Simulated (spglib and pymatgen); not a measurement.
# Zn(InS$_{2}$)$_{2}$ in R3m

Space group R3m, hexagonal axes (No. 160); a = b = 3.9261 Å, c = 37.8890 Å, α = β = 90.00°, γ = 120.00°

```json
[
 {"atom": "Zn", "site": "3a", "symmetry": "3m", "x": "0.0000", "y": "0.0000", "z": "0.3920"},
 {"atom": "In", "site": "3a", "symmetry": "3m", "x": "0.0000", "y": "0.0000", "z": "0.1627"},
 {"atom": "In", "site": "3a", "symmetry": "3m", "x": "0.0000", "y": "0.0000", "z": "0.9352"},
 {"atom": "S", "site": "3a", "symmetry": "3m", "x": "0.0000", "y": "0.0000", "z": "0.0452"},
 {"atom": "S", "site": "3a", "symmetry": "3m", "x": "0.0000", "y": "0.0000", "z": "0.2970"},
 {"atom": "S", "site": "3a", "symmetry": "3m", "x": "0.0000", "y": "0.0000", "z": "0.4630"},
 {"atom": "S", "site": "3a", "symmetry": "3m", "x": "0.0000", "y": "0.0000", "z": "0.8702"}
]
```

Task: What layers does a cut along (110) meet, and what is the surface unit cell?

Result: Surface mesh 6.800 Å × 12.831 Å, angle 100.2°, area 85.88 Å². The stacking repeats (up to a lateral shift) every 1.963 Å. Layers (atoms within 0.1 Å grouped), per mesh:

```json
[
 {"layer": "1", "height (Å)": "0.00", "atoms": "In2 S4 Zn", "gap to next (Å)": "1.96"}
]
```

Coordinates from mp-541937 of the Materials Project (computed, not measured). By spglib and pymatgen, symprec 0.01 Å.
